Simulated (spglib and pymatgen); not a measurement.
# SmMnO3 structure problem

The cell below is in an arbitrary setting: basis, origin, orientation and order of atoms are not standard.

```
CELL_PARAMETERS angstrom
     -0.50322    -5.44943    -1.33351
      3.90776    -6.55082     1.50278
     -4.30082    -1.13202     6.24902
ATOMIC_POSITIONS crystal
  Mn 0.21439 0.45167 0.18340
  Mn 0.21439 0.45167 0.68340
  Mn 0.21439 0.95167 0.68340
  Mn 0.21439 0.95167 0.18340
  O  0.09783 0.04313 0.43340
  O  0.28075 0.36021 0.43340
  O  0.72260 0.74625 0.23114
  O  0.33095 0.86021 0.93340
  O  0.70618 0.15709 0.13566
  O  0.31176 0.65709 0.23114
  O  0.31176 0.65709 0.63566
  O  0.11702 0.24625 0.73114
  O  0.11702 0.24625 0.13566
  O  0.14803 0.54313 0.93340
  O  0.72260 0.74625 0.63566
  O  0.70618 0.15709 0.73114
  Sm 0.63649 0.96638 0.93340
  Sm 0.66591 0.43696 0.93340
  Sm 0.79229 0.93696 0.43340
  Sm 0.76287 0.46638 0.43340
```

**Question.** Determine the space group and list the independent atoms.

**Answer.** Orthorhombic, point group mmm, Pearson symbol oP20; the primitive cell holds 20 atoms. Sites, in one of the equivalent choices of origin:

Space group Pnma (No. 62); a = 5.633 Å, b = 7.670 Å, c = 5.359 Å, α = 90.00°, β = 90.00°, γ = 90.00°

| atom | site | symmetry | x | y | z |
|---|---|---|---|---|---|
| Sm | 4c | .m. | 0.0632 | 0.2500 | 0.9853 |
| Mn | 4b | -1 | 0.0000 | 0.0000 | 0.5000 |
| O | 8d | 1 | 0.1972 | 0.5477 | 0.2054 |
| O | 4c | .m. | 0.4749 | 0.2500 | 0.0915 |

Coordinates from mp-22203 of the Materials Project (computed, not measured). Worked out with spglib and pymatgen to 0.01 Å.
